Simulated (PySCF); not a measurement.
Gas-phase reaction: 2 SiCl + 2 CH3SiH3 → (CH3)2SiCl2 + 3 SiH2

Method: PySCF energies (xtb for GFN2) plus ideal-gas RRHO corrections (1 bar). † marks an energy on the PBE0/def2-TZVP geometry and frequencies; other levels use their own. Open shells (unrestricted): SiCl (multiplicity 2); the rest are closed-shell singlets. GFN2 has no spin-polarisation term. Spin-orbit splitting is ignored; it lowers the true energy and changes the entropy of SiCl.

r2SCAN/def2-TZVP† gives ΔH°(298 K) = 146 kJ.

Task: What do PBE/def2-TZVP†, GFN2-xTB, ωB97M-V/def2-TZVP† give?

Result: PBE/def2-TZVP†: 137 kJ; GFN2-xTB: 95 kJ; ωB97M-V/def2-TZVP†: 86 kJ. For scale, ΔH°(298 K) is 146 kJ at this level, 86 kJ at ωB97M-V/def2-TZVP†, and runs from 86 to 166 kJ over the 19 levels computed.
